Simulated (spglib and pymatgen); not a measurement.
Er2Sn2O7: cubic, a = 10.3372 Å, b = 10.3372 Å, c = 10.3372 Å, α = 90.00°, β = 90.00°, γ = 90.00°.

Give the spacings of the planes (1 1 -1) and (3 3 -2) and the angle between them.

d(1 1 -1) = 5.968 Å, d(3 3 -2) = 2.204 Å, angle between normals 10.0°; both lie in the zone [1 -1 0].

Give the spacings of the planes (2 1 -2) and (3 -2 1) and the angle between them.

d(2 1 -2) = 3.446 Å, d(3 -2 1) = 2.763 Å, angle between normals 79.7°; both lie in the zone [-3 -8 -7].

Give the spacings of the planes (-1 3 -1) and (323) and the angle between them.

d(-1 3 -1) = 3.117 Å, d(323) = 2.204 Å, angle between normals 90.0°; both lie in the zone [1 0 -1].

Coordinates from mp-3688 of the Materials Project (computed, not measured). (spglib and pymatgen; tolerance 0.01 Å.)
